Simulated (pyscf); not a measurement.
Optimised with ωB97X-D3(BJ)/def2-SVP in PySCF. Singlets are restricted, triplets unrestricted.

Singlet (Å):
```xyz
9

C     -0.5715    -0.0370     1.9691
C     -0.4599    -1.4109     1.6617
C     -0.4668    -1.5839     0.2819
O     -0.5704    -0.4840    -0.4052
C     -0.6451     0.5787     0.6377
H     -0.3787    -2.2385     2.3708
H     -0.3983    -2.5050    -0.3081
H     -1.5936     1.1109     0.4610
H      0.1922     1.2649     0.4321
```

Triplet (Å):
```xyz
9

C     -1.6932    -0.1528    -0.3388
C     -1.6751     0.0572    -1.7084
C     -0.6266    -0.7173    -2.1872
O      0.0198    -1.4041    -1.2033
C     -0.6080    -1.1012     0.0589
H     -2.3297     0.6883    -2.3093
H     -0.2449    -0.8626    -3.1974
H      0.1491    -0.6657     0.7381
H     -0.9720    -2.0432     0.5111
```

**Question.** For these two minima of `[C]1[CH]=[CH][O][CH2]1`, which spin state lies lower at ωB97X-D3(BJ)/def2-TZVP, and by how much (electronic energies)?

**Answer.** The singlet, by 24.2 kcal/mol. Zero-point energy shifts E(triplet) − E(singlet) by -0.5 kcal/mol. The 7 functionals that were run give +17.7 (r²SCAN) to +26.6 kcal/mol (ωB97M-D3(BJ)). cyclic C₄H₄O (SMILES [C]1C=COC1) [singlet] lies 58.7 kcal/mol over its isomer cyclic C₄H₄O (SMILES c1ccoc1), and others may lie lower still (electronic energy, ωB97M-D3(BJ)). 

E(triplet) − E(singlet) by level (kcal/mol):

| level | gap |
|---|---|
| ωB97X-D3(BJ)/def2-TZVP | +24.2 |
| PBE/def2-TZVP | +23.3 |
| r²SCAN/def2-TZVP | +17.7 |
| B3LYP-D3(BJ)/def2-TZVP | +23.4 |
| PBE0-D3(BJ)/def2-TZVP | +19.6 |
| M06-2X/def2-TZVP | +21.6 |
| ωB97M-D3(BJ)/def2-TZVP | +26.6 |
| HF/def2-TZVP | -0.8 |

The triplet is the lowest one reached from the SCF start used.
